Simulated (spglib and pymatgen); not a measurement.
# YReN$_{3}$: a form to analyse

An unreduced description of a crystal follows.

```
CELL_PARAMETERS angstrom
     -5.59557     7.68551     0.00000
      5.59557     7.68551    -5.38294
      5.59557     0.00000    -5.38294
ATOMIC_POSITIONS crystal
  N  0.23567 0.42137 0.14188
  N  0.07358 0.28957 0.39132
  N  0.04037 0.52889 0.43378
  N  0.64095 0.51609 0.54716
  N  0.23772 0.12543 0.21960
  N  0.64095 0.92831 0.13494
  N  0.04037 0.11667 0.84600
  N  0.63509 0.43417 0.02850
  N  0.63509 0.02195 0.44072
  N  0.03832 0.82483 0.35606
  N  0.23567 0.83359 0.72966
  N  0.20246 0.66069 0.18434
  Re 0.13802 0.97513 0.28783
  Re 0.13802 0.47513 0.28783
  Re 0.13802 0.47513 0.78783
  Re 0.13802 0.97513 0.78783
  Y  0.56573 0.79742 0.45369
  Y  0.58943 0.77372 0.00109
  Y  0.71031 0.15284 0.12197
  Y  0.68661 0.17654 0.57457
```

Task: Find the space group, the conventional cell and the occupied Wyckoff positions.

Result: Orthorhombic, point group mmm, Pearson symbol oP20; the primitive cell holds 20 atoms. Sites, in one of the equivalent choices of origin:

Space group Pnma (No. 62); a = 5.5956 Å, b = 7.6855 Å, c = 5.3829 Å, α = 90.00°, β = 90.00°, γ = 90.00°

| atom | site | symmetry | x | y | z |
|---|---|---|---|---|---|
| Y | 4c | .m. | 0.4396 | 0.2500 | 0.4881 |
| Re | 4b | -1 | 0.0000 | 0.0000 | 0.5000 |
| N | 8d | 1 | 0.2026 | 0.0439 | 0.1997 |
| N | 4c | .m. | 0.0176 | 0.2500 | 0.5821 |

Coordinates from mp-989647 of the Materials Project (computed, not measured). By spglib and pymatgen, symprec 0.01 Å.
